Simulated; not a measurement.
Job for the program: R-SVWN5/def2-TZVPPD on C3H8O (SMILES CC(C)O) with ghost functions. Files ending in .json are basis or fitting sets from the Basis Set Exchange.

Input for the program:
```yaml
crystal:
  periodic: [false, false, false]
  atoms:
    - {symbol: C, position_ang: [1.26290998, 0.73064901, 4.19209354]}
    - {symbol: C, position_ang: [0.00254116, -0.08617444, 4.44255746]}
    - {symbol: C, position_ang: [-1.26316854, 0.67224084, 4.08966354]}
    - {symbol: O, position_ang: [-0.00439533, -1.28075827, 3.65004280]}
    - {symbol: H, position_ang: [1.26808570, 1.63456953, 4.80477413]}
    - {symbol: H, position_ang: [1.32355346, 1.02115219, 3.14184991]}
    - {symbol: H, position_ang: [2.15886614, 0.15610316, 4.44195522]}
    - {symbol: H, position_ang: [-0.03619958, -0.36393121, 5.50491189]}
    - {symbol: H, position_ang: [-2.13990756, 0.04602197, 4.25604010]}
    - {symbol: H, position_ang: [-1.24636192, 0.96838343, 3.03943356]}
    - {symbol: H, position_ang: [-1.35478955, 1.56975446, 4.70333506]}
    - {symbol: H, position_ang: [0.80869265, -1.76797542, 3.82129406]}
basis:
  gaussian:
    orbitals: def2-TZVPPD.json
    ghost_atoms:
      - {symbol: C, position_ang: [-0.02375127, 0.08596840, 0.25668292]}
      - {symbol: H, position_ang: [0.55077400, 0.99697045, 0.42465602]}
      - {symbol: H, position_ang: [-0.02841226, -0.51652915, 1.16365932]}
      - {symbol: H, position_ang: [-1.04657232, 0.35039658, -0.01038878]}
      - {symbol: H, position_ang: [0.42698342, -0.47678037, -0.56030286]}
hamiltonian:
  xc: {name: SVWN5}
scf: {lower_state_search: off}
```

The head of its log:

```
WARN dft: RAYON_NUM_THREADS=1 ignored (pool sized by the plan → 1); use --threads N
Functional definition: SVWN5
these checks for a lower state are left out or cut short: stability, starts, cluster_reference, orbital_swaps, neighbouring_geometries, increment
integrals: 0.39 GiB planned
1542 factors; their error is unknown
mean field: 1.86 GiB planned
mean field evaluation 1: about -5228.6419 eV, gradient 8.8e1 eV
mean field evaluation 2: about -5183.3929 eV, gradient 1.6e2 eV
```

Q: What total energy does the run end on?

A: -192.7672 hartree.
